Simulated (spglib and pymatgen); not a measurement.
Space group Cmcm (No. 63); a = 4.590 Å, b = 11.444 Å, c = 4.257 Å, α = 90.00°, β = 90.00°, γ = 90.00°

```
atom  site  symmetry       x       y       z
----  ----  --------  ------  ------  ------
La      4c       m2m  0.0000  0.1395  0.2500
Ga      4c       m2m  0.0000  0.4328  0.2500
```

Task: List all atoms of the conventional cell.

Result: 8 atoms, in fractional coordinates:

```json
[
 {"atom": "La", "x": "0.0000", "y": "0.1395", "z": "0.2500"},
 {"atom": "La", "x": "0.0000", "y": "0.8605", "z": "0.7500"},
 {"atom": "La", "x": "0.5000", "y": "0.3605", "z": "0.7500"},
 {"atom": "La", "x": "0.5000", "y": "0.6395", "z": "0.2500"},
 {"atom": "Ga", "x": "0.0000", "y": "0.4328", "z": "0.2500"},
 {"atom": "Ga", "x": "0.0000", "y": "0.5672", "z": "0.7500"},
 {"atom": "Ga", "x": "0.5000", "y": "0.0672", "z": "0.7500"},
 {"atom": "Ga", "x": "0.5000", "y": "0.9328", "z": "0.2500"}
]
```

The structure is the DFT-relaxed one (GGA, GGA+U or r2SCAN) of Materials Project entry mp-1002133. By spglib and pymatgen, symprec 0.01 Å.
